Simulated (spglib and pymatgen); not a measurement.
Space group Pnma (No. 62); a = 11.490 Å, b = 3.784 Å, c = 13.687 Å, α = β = γ = 90.00°

| atom | site | symmetry | x | y | z |
|---|---|---|---|---|---|
| Eu | 4c | .m. | 0.2383 | 0.2500 | 0.6683 |
| Sc | 4c | .m. | 0.0835 | 0.2500 | 0.4032 |
| Sc | 4c | .m. | 0.0589 | 0.2500 | 0.8894 |
| Se | 4c | .m. | 0.3712 | 0.2500 | 0.0310 |
| Se | 4c | .m. | 0.2956 | 0.2500 | 0.3375 |
| Se | 4c | .m. | 0.0280 | 0.7500 | 0.2836 |
| Se | 4c | .m. | 0.0947 | 0.2500 | 0.0767 |

Primitive lattice vectors (Å):
```
11.4899   0.0000   0.0000
 0.0000   3.7836   0.0000
 0.0000   0.0000  13.6867
```

### Question
Give the reciprocal lattice vectors (with 2π) and the volume of the Brillouin zone.

### Answer
rows in 1/Å:
```
0.5468  0.0000  0.0000
0.0000  1.6606  0.0000
0.0000  0.0000  0.4591
```

Zone volume 0.4169 Å⁻³.

### Question
Reduce the Γ-centred 3×9×3 Monkhorst–Pack mesh by symmetry and time reversal: how many points are left?

### Answer
20 of 81.

Coordinates from mp-607044 of the Materials Project (computed, not measured). (spglib and pymatgen; tolerance 0.01 Å.)
